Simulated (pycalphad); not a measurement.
Source of the numbers: pycalphad with the COST 507 light-alloy database (1999); pressure 1 atm. The database dates from 1999; later assessments differ in places, in temperatures and in the compounds included. Phase fractions are per mole of atoms.

### Question
Give the equilibrium state of Fe-21.9Ti (at.%) at 1277 °C.

### Answer
LAVES_C14, fraction 0.719, with 26.7 Ti at.%; bcc, fraction 0.281, with 9.6 Ti at.%.

### Question
Give the equilibrium state of Fe-21.9Ti (at.%) at 1317 °C.

### Answer
liquid, fraction 0.530, with 16.8 Ti at.%; LAVES_C14, fraction 0.470, with 27.7 Ti at.%.

Database names, with the compositions (at.%) that they take in these runs: LAVES_C14: Fe 67-73 Ti 27-33.
